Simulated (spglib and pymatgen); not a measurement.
HfBeSi in P6₃/mmc

Space group P6₃/mmc (No. 194); a = b = 3.6934 Å, c = 7.1053 Å, α = β = 90.00°, γ = 120.00°

```tsv
atom	site	symmetry	x	y	z
Hf	2a	-3m.	0.0000	0.0000	0.0000
Be	2c	-6m2	0.3333	0.6667	0.2500
Si	2d	-6m2	0.6667	0.3333	0.2500
```

Question: List all atoms of the conventional cell.

Answer: 6 atoms, in fractional coordinates:

```csv
atom,x,y,z
Hf,0.0000,0.0000,0.0000
Hf,0.0000,0.0000,0.5000
Be,0.3333,0.6667,0.2500
Be,0.6667,0.3333,0.7500
Si,0.3333,0.6667,0.7500
Si,0.6667,0.3333,0.2500
```

The structure is the DFT-relaxed one (GGA, GGA+U or r2SCAN) of Materials Project entry mp-12571. By spglib and pymatgen, symprec 0.01 Å.
